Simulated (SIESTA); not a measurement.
SIESTA 5.4.2, DFT, PBE, numerical atomic orbitals DZP, PseudoDojo PBE standard norm-conserving (rewritten from UPF to PSML): AlNi, atoms displaced (from the phase in space group 65, mp-1228868), 2 atoms, spin-polarised from a ferromagnetic start (2 μB on Ni), ending non-magnetic. Basis and mesh were picked for this test and aren't claimed converged.

| Quantity | Result |
|---|---|
| cell | 2.75, 2.75, 3.10 Å; 90, 90, 90.4° |
| distance to the nearest atom | 2.43 to 2.43 Å |
| task | scf |
| k mesh | 10×10×10 |
| PAO.BasisSize | DZP |
| PAO.EnergyShift | 0.01 Ry |
| MeshCutoff | 300 Ry |
| ElectronicTemperature | 1000 K |
| MaxSCFIterations | 200 |
| SCF.DM.Tolerance | 0.0001 |
| Spin | polarized |
| Diag.ParallelOverK | true |
| SolutionMethod | diagon (default) |
| Diag.Algorithm | Divide-and-Conquer (default) |
| SCF.H.Tolerance | 0.001 eV (default) |
| k-points (for each spin) | 560 |
| basis orbitals | 32 |
| electrons | 21 |
| real-space mesh | 30×30×36 |

Settings of this run: SCF.Mixer.Method = linear, SCF.Mixer.Weight = 0.1, SCF.Mixer.History = 6, SCF.Mix = Hamiltonian, SCF.Mix.First = true, SCF.Mixer.Restart = 0; 2 ranks.

```tsv
iteration	FreeEng (eV)	dDmax	dHmax (eV)
1	-4610.506367	1.006918	29.478527
2	-4626.314017	0.252168	11.360747
3	-4628.396636	0.077389	4.914282
4	-4628.738985	0.030656	2.334429
5	-4628.808144	0.014550	1.278822
6	-4628.831699	0.008359	0.837063
7	-4628.846066	0.005791	0.639209
8	-4628.857212	0.004611	0.576186
9	-4628.866400	0.003978	0.541491
10	-4628.874141	0.003566	0.500176
11	-4628.880780	0.003249	0.459619
12	-4628.886569	0.002978	0.422316
13	-4628.891689	0.002734	0.389990
14	-4628.896263	0.002511	0.361632
…	…	…	…
74	-4628.938079	0.000207	0.019316
75	-4628.938096	0.000199	0.018524
76	-4628.938111	0.000191	0.017766
77	-4628.938125	0.000183	0.017039
78	-4628.938138	0.000176	0.016343
79	-4628.938149	0.000169	0.015676
80	-4628.938160	0.000162	0.015037
81	-4628.938170	0.000155	0.014424
…	…	…	…
139	-4628.938286	0.000014	0.001325
140	-4628.938286	0.000014	0.001272
141	-4628.938286	0.000013	0.001221
142	-4628.938286	0.000013	0.001172
143	-4628.938286	0.000012	0.001125
144	-4628.938286	0.000012	0.001080
145	-4628.938286	0.000011	0.001036
146	-4628.938286	0.000011	0.000995
```

It converged after 146 SCF iterations.

Task: Which change of one setting makes this cycle converge in far fewer steps?

Result: Several could match; the one computed here: SCF.Mixer.Method = Broyden (21 SCF iterations), all else kept. With more settings changed, the fewest of all runs of this system: SCF.Mixer.Method = Pulay, SCF.Mixer.Weight = 0.5, SCF.Mixer.Variant = stable (default) (12). The first change moves the result by: energy under 0.001 meV/atom, forces (largest component) 0.012 meV/Å, pressure under 0.001 GPa, site moments under 0.001 μB. Counts are of single runs.
